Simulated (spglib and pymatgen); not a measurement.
**Tb$_{2}$Al$_{3}$Fe structure problem**

This cell was written in a non-standard basis with a shifted origin.

```xyz
6
Lattice="-1.8711 9.7841 8.4389 -4.1312 5.3564 6.3388 -0.9500 1.1524 5.1858" Properties=species:S:1:pos:R:3 pbc="T T T"
Al    -5.5509    10.6553    13.8223
Al    -6.0115    14.9711    15.4488
Al    -3.4853     7.9771    10.6529
Fe    -3.0103     7.4009     8.0600
Tb    -3.7107    11.0629    11.2185
Tb    -2.3100     3.7390     4.9015
```

Q: Reduce this cell to its standard setting and name the space group.

A: Trigonal, point group -3m, Pearson symbol hR6; the primitive cell holds 6 atoms. Sites, in one of the equivalent choices of origin:

Space group R-3m, hexagonal axes (No. 166); a = b = 5.528 Å, c = 13.055 Å, α = β = 90.00°, γ = 120.00°

```json
[
 {"atom": "Tb", "site": "6c", "symmetry": "3m", "x": "0.0000", "y": "0.0000", "z": "0.3743"},
 {"atom": "Al", "site": "9d", "symmetry": ".2/m", "x": "0.5000", "y": "0.5000", "z": "0.5000"},
 {"atom": "Fe", "site": "3a", "symmetry": "-3m", "x": "0.0000", "y": "0.0000", "z": "0.0000"}
]
```

The structure is the DFT-relaxed one (GGA, GGA+U or r2SCAN) of Materials Project entry mp-1217687. (spglib and pymatgen; tolerance 0.01 Å.)
